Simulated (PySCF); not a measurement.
Gas-phase reaction: C2H5OH + 4 C3H4 (allene) ⇌ 3 C4H6 (butadiene) + CH3CHO (ethanal)

Computed with PySCF and rigid-rotor harmonic-oscillator thermochemistry at 1 bar. 'Table' is the NASA 1993 thermochemical table (part measured, part estimated). S°(298 K) at PBE0/def2-TZVP differs from the NASA 1993 table for C2H5OH (-11 J/mol/K); whether the harmonic model or the table's entry is off was not settled. † marks an energy on the PBE0/def2-TZVP geometry and frequencies; other levels use their own. MP2 and CCSD(T) freeze the core. 6-31G* has spherical d functions here. All species are closed-shell singlets. B3LYP is the form with VWN-RPA correlation. No R ln 2 is added for the mirror-image form of C2H5OH. MP2 isn't extrapolated to the basis-set limit; its ΔH°(298 K) is -405.7 kJ in def2-SVP and -372.8 kJ in def2-TZVPP. CCSD(T) isn't extrapolated to the basis-set limit; its ΔH°(298 K) is -388.3 kJ in def2-SVP and -355.9 kJ in def2-TZVPP. The harmonic model lacks anharmonicity and excited electronic states, which grow with temperature; levels with a mode under 35 cm⁻¹ are left out. Internal rotation in C2H5OH, C4H6 (butadiene), CH3CHO (ethanal) is treated as a harmonic vibration of one conformer, which makes the entropy rough.

```
level                ΔH°(298 K), kJ  minus table  ΔG°(1200 K), kJ
-------------------  --------------  -----------  ---------------
table                        -364.9            -           -187.9
B3LYP/def2-TZVP†             -318.0         46.9           -136.1
CCSD(T)/def2-TZVPP†          -355.9          9.0           -174.0
HF/6-31G*                    -385.0        -20.1           -207.6
MP2/def2-TZVPP†              -372.8         -7.9           -190.9
LDA/def2-TZVP†               -348.2         16.7           -166.3
```
